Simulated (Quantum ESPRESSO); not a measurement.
Field gradients of PbSe from the PAW reconstruction of the field gradient on a scalar-relativistic PBE ground state (a modified build of Quantum ESPRESSO, JTH datasets). The input of pw.x:

```
&CONTROL
  calculation = 'scf'
  prefix = 'x'
  pseudo_dir = './pseudo'
  outdir = './out'
  tprnfor = .true.
/
&SYSTEM
  ibrav = 0
  nat = 4
  ntyp = 2
  ecutwfc = 40
  ecutrho = 160
  occupations = 'fixed'
  nbnd = 24
/
&ELECTRONS
  conv_thr = 1e-11
/
ATOMIC_SPECIES
Pb 207.200 Pb.GGA_PBE-JTH.UPF
Se 78.971 Se.GGA_PBE-JTH.UPF
CELL_PARAMETERS angstrom
    2.154875000000    -6.133945000000     0.000000000000
    2.154875000000     6.133945000000     0.000000000000
    0.000000000000     0.000000000000     4.450490000000
ATOMIC_POSITIONS crystal
Pb     0.631760000000     0.368240000000     0.750000000000
Pb     0.368240000000     0.631760000000     0.250000000000
Se     0.861290000000     0.138710000000     0.750000000000
Se     0.138710000000     0.861290000000     0.250000000000
K_POINTS automatic
6 6 5 0 0 0
```
The cell comes from the Materials Project (a computed structure). It is PbSe in Cmcm; whether this form has been observed was not checked. Stability against distortions was not tested. Forces on the atoms reach 0.15 eV/Å at this level.

Vzz is the sum of three terms, each taken along its main axis: the smooth valence density, the ions (nucleus and frozen core) with the augmentation charges of all other spheres, and the all-electron minus smooth density in the atom's own sphere. The split hangs on the datasets.  Cores are frozen. Pb, Se had no test against all-electron runs. Spin–orbit coupling is left out, a limit on Pb. Where η passes 0.9 the sign of Vzz means little.

```csv
site,smooth valence density,ions and other spheres,own sphere,Vzz (a.u.)
"Pb (atoms 1, 2)",-0.002,-0.003,?,?
```

Question: Complete the blanks.

Answer: 
- Pb (atoms 1, 2), own sphere: -1.871
- Pb (atoms 1, 2), Vzz (a.u.): -1.876
